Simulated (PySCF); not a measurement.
Gas-phase reaction: Si2O(OH)6 + O ⇌ 2 SiO + 3 H2O2

Method: PySCF energies plus ideal-gas RRHO corrections (1 bar). S°(298 K) at PBE0/def2-TZVP differs from the NASA 1993 table for H2O2 (-8 J/mol/K); whether the harmonic model or the table's entry is off was not settled. † marks an energy on the PBE0/def2-TZVP geometry and frequencies; other levels use their own. 6-31G* has spherical d functions here. Open shells (unrestricted): O (multiplicity 3, electronic degeneracy 9); the rest are closed-shell singlets. Spin-orbit splitting is ignored; it lowers the true energy and changes the entropy of O. B3LYP is the form with VWN-RPA correlation. No R ln 2 is added for the mirror-image form of Si2O(OH)6, H2O2. Si2O(OH)6: computed as isolated molecules; such fragments, hydroxides, amides, oligomers or adducts are transient or little studied in the gas. The harmonic model lacks anharmonicity and excited electronic states, which grow with temperature; levels with a mode under 35 cm⁻¹ are left out. Internal rotation in Si2O(OH)6, H2O2 is treated as a harmonic vibration of one conformer, which makes the entropy rough.

```
level               ΔE electronic, kJ  ΔH°(298 K), kJ  ΔS°(298 K), J/K  ΔG°(1800 K), kJ
------------------  -----------------  --------------  ---------------  ---------------
B3LYP/6-31G*                     1466            1452              503              633
BLYP/def2-TZVP†                  1383            1371              490              581
HF/6-31G*                        1875            1869              493             1074
M06-2X/def2-TZVP†                1703            1691              490              901
PBE0/def2-TZVP                   1612            1600              490              810
r2SCAN/def2-TZVP†                1652            1640              490              850
ωB97M-V/def2-TZVP†               1614            1603              490              813
ωB97X-V/def2-TZVP†               1635            1623              490              833
```
ΔH° is lowest at BLYP/def2-TZVP† and highest at HF/6-31G*. No reference value is set beside these.
